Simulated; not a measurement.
# Deformation potentials of BaSrYBiO6 (F-43m) by GW

Wanted: gap changes of BaSrYBiO6 (F-43m) under several strains (per length; ions relaxed at each).

Program: an electronic-structure code. Level of theory: a semilocal functional, HSE06 and G0W0, plane waves, PAW. Results are calculated unless marked as measured.

### 1. Starting point

It takes space group F-43m (No. 216, cubic). Conventional cell: a = 8.657 Å, b = 8.657 Å, c = 8.657 Å, α = 90.00°, β = 90.00°, γ = 90.00°. Nearest to Ba lie 12 O at 3.06 Å. Sr has 12 O at 3.06 Å nearest. Nearest to Y lie 6 O at 2.21 Å. Nearest to Bi lie 6 O at 2.11 Å. Nearest to O lie 1 Bi at 2.11 Å and 1 Y at 2.21 Å and 2 Ba at 3.06 Å and 2 Sr at 3.06 Å. Farther neighbours and most contacts between anions are not listed.

As a file:

```cif
data_structure
_symmetry_space_group_name_H-M 'P 1'
_symmetry_Int_Tables_number 1
_cell_length_a 6.1212
_cell_length_b 6.1212
_cell_length_c 6.1212
_cell_angle_alpha 60.000
_cell_angle_beta 60.000
_cell_angle_gamma 60.000
_cell_volume 162.18
loop_
_atom_site_label
_atom_site_type_symbol
_atom_site_fract_x
_atom_site_fract_y
_atom_site_fract_z
_atom_site_occupancy
Ba1 Ba 0.25000 0.25000 0.25000 1
Sr2 Sr 0.75000 0.75000 0.75000 1
Y3 Y 0.50000 0.50000 0.50000 1
Bi4 Bi 0.00000 0.00000 0.00000 1
O5 O 0.75582 0.24418 0.24418 1
O6 O 0.24418 0.75582 0.75582 1
O7 O 0.75582 0.75582 0.24418 1
O8 O 0.24418 0.24418 0.75582 1
O9 O 0.24418 0.75582 0.24418 1
O10 O 0.75582 0.24418 0.75582 1
```

The start is the Materials Project's (PBE, PBE+U or r2SCAN) relaxed structure. Spin-orbit coupling is left out unless a step names it.

### 2. Unstrained: relaxing the ions

A relaxation at this level of theory: leftover forces would pass straight into the levels.

This step: DFT, PBE, plane waves, PAW; PAW set soft_1.

File input.yaml:

```yaml
crystal:
  lattice:
    - [0.0, 4.32835656, 4.32835656]
    - [4.32835656, 0.0, 4.32835656]
    - [4.32835656, 4.32835656, 0.0]
  atoms:
    - { symbol: Ba, position: [0.25, 0.25, 0.25] }
    - { symbol: Sr, position: [0.75, 0.75, 0.75] }
    - { symbol: "Y", position: [0.5, 0.5, 0.5] }
    - { symbol: Bi, position: [0.0, 0.0, 0.0] }
    - { symbol: O, position: [0.75582002, 0.24417998, 0.24417998] }
    - { symbol: O, position: [0.24417998, 0.75582002, 0.75582002] }
    - { symbol: O, position: [0.75582002, 0.75582002, 0.24417998] }
    - { symbol: O, position: [0.24417998, 0.24417998, 0.75582002] }
    - { symbol: O, position: [0.24417998, 0.75582002, 0.24417998] }
    - { symbol: O, position: [0.75582002, 0.24417998, 0.75582002] }
kpoints:
  mp_grid: { grid: [4, 4, 4] }
hamiltonian:
  xc: pbe
  pseudopotentials: { kind: paw, paw: { folder: soft_1 } }
scf:
  occupations: { method: fermi_dirac, width: 0.02 }
relax:
  f_tol: 0.01
```

Run with:

```sh
$ dft run input.yaml --threads 2 --pin off --max-ram 92160MiB --backend cuda --events-out ev --progress --plain --runs-dir out --devices 1 --max-vram 13GiB
```

Numbers of over 12 decimals in the logs are rounded to 6 here.

The log of the run:

```text
GPUs: using 1 of 1 available (devices: 1).
Engine: dft, x86_64-unknown-linux-gnu
Pseudopotentials: kind: paw
Pseudopotential: Ba, paw, valence charge 10, recommended cutoff 420 eV (normal), soft_1/Ba.paw
Pseudopotential: Sr, paw, valence charge 10, recommended cutoff 420 eV (normal), soft_1/Sr.paw
Pseudopotential: Y, paw, valence charge 11, recommended cutoff 420 eV (normal), soft_1/Y.paw
Pseudopotential: Bi, paw, valence charge 15, recommended cutoff 420 eV (normal), soft_1/Bi.paw
Pseudopotential: O, paw, valence charge 6, recommended cutoff 420 eV (normal), soft_1/O.paw
Functional definition: PBE
  parameter kappa = 0.804
  parameter beta = 0.066725
  exchange = pbe_x(kappa = kappa, mu = beta*pi^2/3)
  correlation = pbe_c(beta = beta)
device memory: the entry about to start is reckoned to put 2.6 GiB on a device that reports 59.5 GiB free (of which the cap on the GPU budget leaves the run 13.0 GiB)
GPU FFT provider: cuFFT
GPU libraries: cuBLAS 13.8.2, cuFFT 12.4.0, cuSOLVER 12.3.4
Crystal: 10 atoms, lattice volume = 162.181 Å³
Basis set: ecut = 420 eV, 3143 PW (Γ), exchange–correlation on 90×90×90 points (8 copies of the dense FFT grid, shifted against one another)
Bands: 51, of which v1, the nominal top of the filled ones, is band 41 counted from 1 (40 counted from 0)
Symmetry: 24 space group operations
Space group: F-43m (ITA 216), of the structure as read, at distance tolerance 5.5e-5 Å
k-points: 8 of 64 (time reversal used)
Non-local potential: Ba, projectors of the file, l = 0: 3, l = 1: 2, l = 2: 2, l = 3: 2
Non-local potential: Sr, projectors of the file, l = 0: 3, l = 1: 2, l = 2: 2
Non-local potential: Y, projectors of the file, l = 0: 3, l = 1: 2, l = 2: 2, l = 3: 1
Non-local potential: Bi, projectors of the file, l = 0: 2, l = 1: 2, l = 2: 2, l = 3: 1
Non-local potential: O, projectors of the file, l = 0: 2, l = 1: 2, l = 2: 1
PAW form: soft (Blöchl's): semilocal exchange-correlation on the pseudo side does not see the compensation charge
PAW one-centre angular grid: Ba, 194 points (default); XC on 64 Gauss nodes
PAW one-centre angular grid: Sr, 110 points (default); XC on 64 Gauss nodes
PAW one-centre angular grid: Y, 590 points (default); XC on 64 Gauss nodes
PAW one-centre angular grid: Bi, 590 points (default); XC on 64 Gauss nodes
PAW one-centre angular grid: O, 110 points (default); XC on 64 Gauss nodes
Initial density: superposition of atomic densities (chi_scale 0.1, normalization cell, long waves kept (reshape's long-wave potential 0.01 eV rms))
Initial wavefunctions: pseudopotential atomic-orbital guess
GPU buffer pool allocated for 91125 grid points (all kernels)
GPU transforms: local potential and band sums: pruned to the plane-wave sphere, on 45×45×45
[...]
SCF iter   6: F=—  HF=-29155.361285 eV  |F-HF|=—  |Δ(HF+E_count)|=   1.75e-4  Δρ=9.35e-5  dr2=2.75e-5  ethr=4.56e-7  ⟨swp⟩=2.0  Hψ=674  notcnv=0  defer=26
SCF iter   7: F=-29155.361292 eV  HF=-29155.361292 eV  |F-HF|=3.95e-7  |Δ(HF+E_count)|=   6.97e-6  Δρ=2.17e-5  dr2=1.44e-6  ethr=3.05e-9  ⟨swp⟩=5.5  Hψ=1563  notcnv=0
SCF 1 converged in 7 iterations: F = -29155.361292 eV  dr2 = 1.44e-6
[...]
relax step   1: F+E_penalty+E_count = -29155.36129193 eV  Δ(F+E_penalty+E_count) = +0.000e0 eV  max|allowed force component| = 7.182e-2 eV/Å  Δτ_max = 0.0000 Å  (7 SCF iters, dr2 threshold 2.50e-6 eV, accepted)
[...]
relax step   2: F+E_penalty+E_count = -29155.36179981 eV  Δ(F+E_penalty+E_count) = -5.079e-4 eV  max|allowed force component| = 2.164e-2 eV/Å  Δτ_max = 0.0033 Å  (6 SCF iters, dr2 threshold 3.22e-7 eV, accepted)
[...]
relax step   3: F+E_penalty+E_count = -29155.36184988 eV  Δ(F+E_penalty+E_count) = -5.007e-5 eV  max|allowed force component| = 6.318e-5 eV/Å  Δτ_max = 0.0008 Å  (6 SCF iters, accepted)
SCF converged after 6 iterations
Free energy (F): -29155.361850 eV
Harris-Foulkes:  -29155.361850 eV  (|F-HF|=3.64e-12)
Internal energy: -29155.361850 eV  (E = F + TS)
E sigma→0 (E₀):  -29155.361850 eV
Fermi energy:    9.285032 eV
--- Per-component energies (eV) ---
  E_band       = -273.848891
  E_kinetic    = 1971.783724
  E_local      = -4947.628377  (includes V_loc(G=0)·N_el)
  E_nonlocal   = 1078.251675
  E_hartree    = 1736.611950
  E_xc         = -1133.335448
  E_vxc        = -1169.224070  (∫ρ·V_xc dr)
  E_paw        = -22344.436919  (= ΣΔE_a)
  E_vpaw       = -680.260542  (= ΣTr[D̂ρ^β])
  E_aug_tail   = 0.004830  (compensation charges beyond the density's cutoff)
  E_ewald      = -5516.613286
  E_smearing   = -0.000000  (= −TS)
  E_closure    = 0.000000  (closes the sum)
  Σ components = -29155.361850   (vs F -29155.361850, Δ=0.00e0)
--- Forces (eV/Å), atoms counted from 1 ---
  atom   1  Ba    -0.00000000     0.00000000    -0.00000000
  atom   2  Sr     0.00000000    -0.00000000    -0.00000000
  atom   3  Y      0.00000000    -0.00000000     0.00000000
  atom   4  Bi     0.00000000    -0.00000000    -0.00000000
  atom   5  O     -0.00006318     0.00000000     0.00000000
  atom   6  O      0.00006318    -0.00000000     0.00000000
  atom   7  O      0.00000000    -0.00000000     0.00006318
  atom   8  O     -0.00000000     0.00000000    -0.00006318
  atom   9  O     -0.00000000    -0.00006318     0.00000000
  atom  10  O      0.00000000     0.00006318    -0.00000000
  max |Σ_I F_I| component: 1.11e-17 eV/Å
--- Relaxed structure (3 steps of the walk, 3 accepted, 0 SCFs on fresh bases) ---
  F+E_penalty+E_count = -29155.36184988 eV   max|allowed force component| = 6.318e-5 eV/Å
  atoms:
    - { symbol: Ba, position: [0.25, 0.25, 0.25] }
    - { symbol: Sr, position: [0.75, 0.75, 0.75] }
    - { symbol: Y, position: [0.5, 0.5, 0.5] }
    - { symbol: Bi, position: [0, 0, 0] }
    - { symbol: O, position: [0.756117, 0.243883, 0.243883] }
    - { symbol: O, position: [0.243883, 0.756117, 0.756117] }
    - { symbol: O, position: [0.756117, 0.756117, 0.243883] }
    - { symbol: O, position: [0.243883, 0.243883, 0.756117] }
    - { symbol: O, position: [0.243883, 0.756117, 0.243883] }
    - { symbol: O, position: [0.756117, 0.243883, 0.756117] }
```

Elapsed: 8.8 s, on 1 × NVIDIA H100 80GB HBM3 (shared by 6 runs) with 2 threads of AMD EPYC 7R13 (Zen 3), shared host; peak memory 1 GiB; 8.2 s of CPU time.

No atom moved by 0.005 Å in the relaxation.

### 3. Unstrained: PBE

File input.yaml:

```yaml
crystal:
  lattice:
    - [0.0, 4.32835656, 4.32835656]
    - [4.32835656, 0.0, 4.32835656]
    - [4.32835656, 4.32835656, 0.0]
  atoms:
    - { symbol: Ba, position: [0.25, 0.25, 0.25] }
    - { symbol: Sr, position: [0.75, 0.75, 0.75] }
    - { symbol: "Y", position: [0.5, 0.5, 0.5] }
    - { symbol: Bi, position: [0.0, 0.0, 0.0] }
    - { symbol: O, position: [0.75611746, 0.24388254, 0.24388254] }
    - { symbol: O, position: [0.24388254, 0.75611746, 0.75611746] }
    - { symbol: O, position: [0.75611746, 0.75611746, 0.24388254] }
    - { symbol: O, position: [0.24388254, 0.24388254, 0.75611746] }
    - { symbol: O, position: [0.24388254, 0.75611746, 0.24388254] }
    - { symbol: O, position: [0.75611746, 0.24388254, 0.75611746] }
kpoints:
  mp_grid: { grid: [6, 6, 6] }
  band_path:
    path:
      - [0.0, 0.0, 0.0]
      - [-0.5, -0.5, 0.0]
      - [-0.375, -0.375, 0.25]
      - [-0.375, 0.0, 0.375]
      - [0.0, 0.0, 0.5]
      - [-0.5, -0.25, 0.25]
    npoints: 1
hamiltonian:
  xc: pbe
  pseudopotentials: { kind: paw, paw: { folder: soft_1 } }
scf:
  occupations: { method: fermi_dirac, width: 0.02 }
  n_extra_bands: 7
output:
  eigenvalues: true
  forces: true
  stress: true
```

The log of the run:

```text
[...]
GPUs: using 1 of 1 available (devices: 1).
[...]
GPU FFT provider: cuFFT
GPU libraries: cuBLAS 13.8.2, cuFFT 12.4.0, cuSOLVER 12.3.4
Crystal: 10 atoms, lattice volume = 162.181 Å³
Basis set: ecut = 420 eV, 3143 PW (Γ), exchange–correlation on 90×90×90 points (8 copies of the dense FFT grid, shifted against one another)
Bands: 48, of which v1, the nominal top of the filled ones, is band 41 counted from 1 (40 counted from 0)
Symmetry: 24 space group operations
[...]
k-points: 16 of 216 (time reversal used)
[...]
GPU buffer pool allocated for 91125 grid points (all kernels)
[...]
SCF iter   1: F=—  HF=-29157.916137 eV  |F-HF|=—  |Δ(HF+E_count)|=         —  Δρ=5.59e-2  dr2=9.70e0  ethr=3.10e-3  ⟨swp⟩=11.3  Hψ=3873  notcnv=0
[...]
SCF iter   9: F=-29155.362407 eV  HF=-29155.362407 eV  |F-HF|=2.08e-9  |Δ(HF+E_count)|=   2.23e-9  Δρ=1.94e-6  dr2=6.01e-9  ethr=1.22e-10  ⟨swp⟩=15.6  Hψ=4468  notcnv=0
SCF 1 converged in 9 iterations: F = -29155.362407 eV  dr2 = 6.01e-9
[...]
NSCF: frozen V_eff on 6 k-points
SCF converged after 9 iterations
Free energy (F): -29155.362407 eV
[...]
Internal energy: -29155.362407 eV  (E = F + TS)
E sigma→0 (E₀):  -29155.362407 eV
Fermi energy:    9.289579 eV
[...]
--- Forces (eV/Å), atoms counted from 1 ---
  atom   1  Ba    -0.00000000     0.00000000    -0.00000000
  atom   2  Sr     0.00000000    -0.00000000    -0.00000000
  atom   3  Y      0.00000000    -0.00000000     0.00000000
  atom   4  Bi     0.00000000    -0.00000000    -0.00000000
  atom   5  O      0.00075089     0.00000000     0.00000000
  atom   6  O     -0.00075089    -0.00000000     0.00000000
  atom   7  O      0.00000000    -0.00000000    -0.00075089
  atom   8  O     -0.00000000     0.00000000     0.00075089
  atom   9  O     -0.00000000     0.00075089     0.00000000
  atom  10  O      0.00000000    -0.00075089    -0.00000000
  max |Σ_I F_I| component: 2.51e-17 eV/Å
--- Stress (GPa, compression-positive) ---
       -1.300481       0.000000      -0.000000
        0.000000      -1.300481       0.000000
       -0.000000       0.000000      -1.300481
  P = ⅓ Tr σ = -1.3005 GPa (-13.005 kbar)
--- Band table (eV; the first three rows and the last of 16) ---
  k-point 0: bands = [... 37 lower, 7.6592, 8.2707, 8.2707, 8.2707, 10.2710, 13.0424, 13.0424, 13.4004, ... 3 higher]
  k-point 1: bands = [... 37 lower, 7.6953, 8.1343, 8.1343, 8.2090, 10.6295, 13.2794, 13.2794, 13.6011, ... 3 higher]
  k-point 2: bands = [... 37 lower, 7.7291, 7.9112, 7.9112, 8.0482, 11.2448, 13.6920, 13.6920, 13.7231, ... 3 higher]
  k-point 15: bands = [... 37 lower, 7.2751, 7.3684, 7.6281, 8.0704, 10.6704, 14.4689, 14.6245, 14.7215, ... 3 higher]
```

Elapsed: 9 s, on 1 × NVIDIA H100 80GB HBM3 (shared by 6 runs) with 2 threads; peak memory 1 GiB; 5.5 s of CPU time.

Numbers from this step:

```
pressure             : -1.300 GPa
gap                  : 2.000 eV
valence top at       : Γ
conduction bottom at : Γ
least direct gap     : 2.000 eV
```

The gap is direct, at Γ.

### 4. Unstrained: G0W0

Now the one-shot GW correction: screening in the RPA, then the self-energy of the levels asked for. This step takes PAW set soft_1 files.

This step: G0W0 on PBE, plane waves, PAW; PAW set soft_1.

input.yaml, the sections that differ from step 3:

```yaml
kpoints:
  mp_grid: { grid: [4, 4, 4] }
scf:
  occupations: { method: fixed }
gw:
  n_empty_bands: 610
  ecut_chi: 140
  qp_bands: [v3, c3]
  qp_kpoints: band_edges
  screening: { model: contour_deformation }
# crystal, hamiltonian: as in step 3
# output: removed
```

The log of the run:

```text
GPUs: using 1 of 1 available (devices: 1).
[...]
GPU FFT provider: cuFFT
GPU libraries: cuBLAS 13.8.2, cuFFT 12.4.0, cuSOLVER 12.3.4
Crystal: 10 atoms, lattice volume = 162.181 Å³
Basis set: ecut = 420 eV, 3143 PW (Γ)
Bands: 51, of which v1, the nominal top of the filled ones, is band 41 counted from 1 (40 counted from 0)
Symmetry: 24 space group operations
[...]
k-points: 8 of 64 (time reversal used)
[...]
GPU buffer pool allocated for 91125 grid points (all kernels)
[...]
SCF iter   1: F=—  HF=-29157.918303 eV  |F-HF|=—  |Δ(HF+E_count)|=         —  Δρ=5.62e-2  dr2=9.78e0  ethr=3.10e-3  ⟨swp⟩=6.8  Hψ=1518  notcnv=0  defer=54
[...]
SCF iter   9: F=-29155.361890 eV  HF=-29155.361890 eV  |F-HF|=1.21e-9  |Δ(HF+E_count)|=   5.86e-8  Δρ=2.56e-6  dr2=1.12e-8  ethr=1.22e-10  ⟨swp⟩=15.1  Hψ=2231  notcnv=0
SCF 1 converged in 9 iterations: F = -29155.361890 eV  dr2 = 1.12e-8
[...]
G₀W₀ screening: q 1/8
[... further progress lines ...]
[...]
SCF converged after 9 iterations
Free energy (F): -29155.361890 eV
[...]
Internal energy: -29155.361890 eV  (E = F + TS)
E sigma→0 (E₀):  -29155.361890 eV
Fermi energy:    8.270960 eV
[...]
--- Band table (eV; the first three rows and the last of 8) ---
  k-point 0: bands = [... 37 lower, 7.6595, 8.2710, 8.2710, 8.2710, 10.2712, 13.0424, 13.0424, 13.4005, ... 6 higher]
  k-point 1: bands = [... 37 lower, 7.7355, 8.0024, 8.0024, 8.1378, 10.9467, 13.4984, 13.4984, 13.6547, ... 6 higher]
  k-point 2: bands = [... 37 lower, 7.7358, 7.8966, 7.9403, 7.9403, 11.5381, 13.7954, 13.8578, 13.8578, ... 6 higher]
  k-point 7: bands = [... 37 lower, 7.1769, 7.3641, 7.8479, 7.9109, 10.7991, 14.5626, 14.6054, 14.8245, ... 6 higher]
--- G₀W₀: contour deformation, 7 samples at zero and on the imaginary axis and 3 off it, 64 q-points, 610 empty bands' worth ---
  eigenvalues of the whole cell's RPA ε∞ on this k-mesh (on a slab, of 1 + 4πα/V) = 4.4625, 4.4625, 4.4625; static W/v taken at q = 0 is 0.224091
  bands read: the sum over 651 bands ends inside a degenerate multiplet in 1 slot, whose members it reads at an even weight; the widest, k=3: bands 651 to 652 (counted from 1) at 1/2 each
  gw.qp_kpoints: band_edges: 8 of 8 stored k-points solved, in 1 pass; an edge of the gap read off the rows below is read off those points alone
    ik  band        ε_KS         Σx   Σc(E_QP)       V_xc       Z   E_QP_lin       E_QP  E_QP is
     0    39      8.2710   -25.7688     4.7803   -20.3599  0.7255     7.6346     7.6424  root
     0    40      8.2710   -25.7688     4.7803   -20.3599  0.7255     7.6346     7.6424  root
     0    41      8.2710   -25.7688     4.7803   -20.3599  0.7255     7.6346     7.6424  root
     0    42     10.2712   -16.1429    -2.8142   -19.7859  0.7803    11.1052    11.0999  root
     0    43     13.0424    -5.8229    -4.1591   -10.6351  0.8279    13.7007    13.6956  root
     0    44     13.0424    -5.8229    -4.1591   -10.6351  0.8279    13.7007    13.6956  root
     1    39      8.0024   -25.2064     4.7317   -19.8093  0.7249     7.3279     7.3372  root
     1    40      8.0024   -25.2064     4.7317   -19.8093  0.7249     7.3279     7.3372  root
[...]
7    41      7.9109   -25.1687     4.7468   -19.7439  0.7239     7.2231     7.2330  root
     7    42     10.7991   -17.8872    -2.7853   -21.6513  0.7680    11.7873    11.7779  root
     7    43     14.5626    -8.0332    -4.7629   -13.7571  0.8027    15.5404    15.5236  root
     7    44     14.6054    -8.0152    -4.5491   -13.4761  0.8044    15.5312    15.5171  root
```

Elapsed: 38 s, on 1 × NVIDIA H100 80GB HBM3 (shared by 6 runs) with 2 threads; peak memory 2.3 GiB; 41 s of CPU time.

This step gave:

```
bands summed                                 : 651
RPA ε∞ on this mesh (eigenvalues)            : 4.462, 4.462, 4.462
plane waves in the screening matrix          : 609
q-points in the mesh                         : 64
G0W0 gap on the mesh                         : 3.457 eV
k of the valence top                         : 0, 0, 0
k of the conduction bottom                   : 0, 0, 0
starting gap on the mesh                     : 2.000 eV
Z at the valence top                         : 0.7255
Z at the conduction bottom                   : 0.7803
least direct G0W0 gap on the computed points : 3.457 eV
```

The gap on the mesh goes from 2.00 eV to 3.46 eV, a correction of +1.46 eV. Between the two edge states, bare exchange in place of the xc potential would open the gap by 9.05 eV, and correlation takes back 7.59 eV.

### 5. Unstrained: HSE06

The screened hybrid is the usual rung above semilocal functionals: a quarter of exact exchange, cut off beyond a few ångström.

This step: DFT, HSE06, plane waves, PAW; PAW set soft_1.

Changes to input.yaml since step 4:

```diff
@@ -18,4 +18,13 @@
   mp_grid: { grid: [4, 4, 4] }
+  band_path:
+    path:
+      - [0.0, 0.0, 0.0]
+      - [-0.5, -0.5, 0.0]
+      - [-0.375, -0.375, 0.25]
+      - [-0.375, 0.0, 0.375]
+      - [0.0, 0.0, 0.5]
+      - [-0.5, -0.25, 0.25]
+    npoints: 1
 hamiltonian:
-  xc: pbe
+  xc: hse06
   pseudopotentials: { kind: paw, paw: { folder: soft_1 } }
@@ -23,7 +32,4 @@
   occupations: { method: fixed }
-gw:
-  n_empty_bands: 610
-  ecut_chi: 140
-  qp_bands: [v3, c3]
-  qp_kpoints: band_edges
-  screening: { model: contour_deformation }
+  n_extra_bands: 7
+output:
+  eigenvalues: true
```

The log of the run:

```text
[...]
GPUs: using 1 of 1 available (devices: 1).
[...]
davidson cushion auto → on  (no smearing: the cushion is to keep the highest requested band from converging to the state above it; pin scf.eigensolver.cushion to override)
[...]
GPU FFT provider: cuFFT
GPU libraries: cuBLAS 13.8.2, cuFFT 12.4.0, cuSOLVER 12.3.4
Crystal: 10 atoms, lattice volume = 162.181 Å³
Basis set: ecut = 420 eV, 3143 PW (Γ)
Bands: 48, of which v1, the nominal top of the filled ones, is band 41 counted from 1 (40 counted from 0)
Symmetry: 24 space group operations
[...]
k-points: 8 of 64 (time reversal used)
[...]
GPU buffer pool allocated for 91125 grid points (all kernels)
[...]
SCF iter   1: F=—  HF=-29157.552876 eV  |F-HF|=—  |Δ(HF+E_count)|=         —  Δρ=5.38e-2  dr2=9.16e0  ethr=1.00e-1  ⟨swp⟩=6.2  Hψ=1261  notcnv=0
[...]
hybrid outer 2: dexx = +1.407e-6 eV, tail = 3.86e-8 eV, Δε = 4.25e-3 eV (about 1.08e-4 eV left of the loop's levels)
[...]
hybrid SCF converged: 2 outer / 10 inner (+6 warm-up), last move |dexx| = 1.41e-6 eV, tail = 3.86e-8 eV
Stability not checked: this state was not tested for a lower state beside it, because the functional holds exact exchange (a hybrid, or Hartree-Fock), whose exchange loop this test does not read (fock_operator; see scf.lower_state_search)
Free energy (F): -29167.308229 eV
Frozen-core exchange: fock
[...]
Internal energy: -29167.308229 eV  (E = F + TS)
E sigma→0 (E₀):  -29167.308229 eV
Fermi energy:    7.150804 eV
[...]
--- Band table (eV; the first three rows and the last of 8) ---
  k-point 0: bands = [... 37 lower, 6.5595, 7.1508, 7.1508, 7.1508, 10.6148, 13.4837, 13.4837, 13.8704, ... 3 higher]
  k-point 1: bands = [... 37 lower, 6.7029, 6.8777, 6.8777, 7.0061, 11.3214, 13.9774, 13.9774, 14.1842, ... 3 higher]
  k-point 2: bands = [... 37 lower, 6.5627, 6.7463, 6.9541, 6.9541, 11.9825, 14.3264, 14.4108, 14.4108, ... 3 higher]
  k-point 7: bands = [... 37 lower, 6.0326, 6.4012, 6.6995, 6.7781, 11.1691, 15.1731, 15.1802, 15.4794, ... 3 higher]
```

It took 41 s on 1 × NVIDIA H100 80GB HBM3 (shared by 6 runs) with 2 threads; peak memory 1.4 GiB.

Numbers from this step:

| Property | Result |
| --- | --- |
| gap | 3.464 eV |
| valence top at | Γ |
| conduction bottom at | Γ |
| least direct gap | 3.464 eV |
| exact-exchange fraction | 0.25 |

The gap stands +1.46 eV against PBE.

[end of part 1 of 4]

[Paths, hosts, dates, memory and timing lines, banners, echoed tables and standing remarks are left out of the program output.]

[Logs are printed without paths, hosts, clocks, repeated set-up lines and the standing remarks that a program may print on its own settings, such as how far it seeks lower states.]

[Runs of the session that timed out or met a known fault of the program may be left out.]

[Cells called generated may have been cut or substituted from an entry of the Crystallography Open Database or the Materials Project.]

[Hosts, paths, dates, database ids (printed as entryN), source tags and the programs' standing remarks are cut or masked in the printed files.]
